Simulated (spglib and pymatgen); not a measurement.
## TaSe3: one structure

An unreduced description of a crystal follows.

```yaml
crystal:
  lattice:
    - [14.25343, 7.77557, -0.26753]
    - [-15.41054, 2.86150, 2.24760]
    - [1.76288, -10.04843, 1.42393]
  atoms:
    - { symbol: Se, position: [0.36578, 0.36126, 0.96379] }
    - { symbol: Se, position: [0.86578, 0.00876, 0.70909] }
    - { symbol: Se, position: [0.86578, 0.33626, 0.65709] }
    - { symbol: Se, position: [0.36578, 0.65856, 0.54869] }
    - { symbol: Se, position: [0.86578, 0.81686, 0.81729] }
    - { symbol: Se, position: [0.36578, 0.33106, 0.60069] }
    - { symbol: Se, position: [0.36578, 0.67586, 0.91809] }
    - { symbol: Se, position: [0.36578, 0.17376, 0.79139] }
    - { symbol: Se, position: [0.36578, 0.85046, 0.44049] }
    - { symbol: Se, position: [0.36578, 0.51046, 0.55809] }
    - { symbol: Se, position: [0.86578, 0.49356, 0.46639] }
    - { symbol: Se, position: [0.86578, 0.99146, 0.33969] }
    - { symbol: Se, position: [0.86578, 0.15686, 0.69969] }
    - { symbol: Se, position: [0.86578, 0.65076, 0.99949] }
    - { symbol: Se, position: [0.86578, 0.66576, 0.64049] }
    - { symbol: Se, position: [0.36578, 0.01656, 0.25829] }
    - { symbol: Se, position: [0.86578, 0.30606, 0.29399] }
    - { symbol: Se, position: [0.36578, 0.00156, 0.61729] }
    - { symbol: Ta, position: [0.36578, 0.87656, 0.99429] }
    - { symbol: Ta, position: [0.86578, 0.79076, 0.26349] }
    - { symbol: Ta, position: [0.86578, 0.12356, 0.21829] }
    - { symbol: Ta, position: [0.36578, 0.54376, 0.03949] }
    - { symbol: Ta, position: [0.86578, 0.46766, 0.91179] }
    - { symbol: Ta, position: [0.36578, 0.19966, 0.34599] }
```

Problem. Find the space group, the conventional cell and the occupied Wyckoff positions.

Solution. Monoclinic, point group 2/m, Pearson symbol mP24; the primitive cell holds 24 atoms. Sites, in one of the equivalent choices of origin:

Space group P2₁/m (No. 11); a = 10.3008 Å, b = 3.5072 Å, c = 15.8343 Å, α = γ = 90.00°, β = 108.86°

```
atom  site  symmetry       x       y       z
----  ----  --------  ------  ------  ------
Ta      2e         m  0.4671  0.2500  0.1160
Ta      2e         m  0.1154  0.2500  0.7929
Ta      2e         m  0.1606  0.2500  0.4601
Se      2e         m  0.6206  0.7500  0.0671
Se      2e         m  0.2616  0.7500  0.0821
Se      2e         m  0.4384  0.7500  0.2332
Se      2e         m  0.9125  0.2500  0.0901
Se      2e         m  0.0849  0.2500  0.2776
Se      2e         m  0.7218  0.2500  0.2474
Se      2e         m  0.6698  0.2500  0.5749
Se      2e         m  0.0392  0.2500  0.5922
Se      2e         m  0.6792  0.2500  0.4268
```

Structure: Materials Project mp-1191680, relaxed with DFT. Analysis: spglib and pymatgen, 0.01 Å.
